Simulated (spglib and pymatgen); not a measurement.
ScCd3: hexagonal, a = 6.3542 Å, b = 6.3542 Å, c = 4.8475 Å, α = 90.00°, β = 90.00°, γ = 120.00°.

Task: Give the spacings of the planes (301) and (3 2 -1) and the angle between them.

Result: d(301) = 1.716 Å, d(3 2 -1) = 1.222 Å, angle between normals 42.2°; both lie in the zone [-1 3 3].

Task: Compute d for (1 -1 3) and (0 1 -1) and their interplanar angle.

Result: d(1 -1 3) = 1.550 Å, d(0 1 -1) = 3.637 Å, angle between normals 144.4°; both lie in the zone [-2 1 1].

Task: Compute d for (0 -2 3) and (110) and their interplanar angle.

Result: d(0 -2 3) = 1.393 Å, d(110) = 3.177 Å, angle between normals 116.0°; both lie in the zone [-3 3 2].

The structure is the DFT-relaxed one (GGA, GGA+U or r2SCAN) of Materials Project entry mp-30494. Analysis: spglib and pymatgen, 0.01 Å.
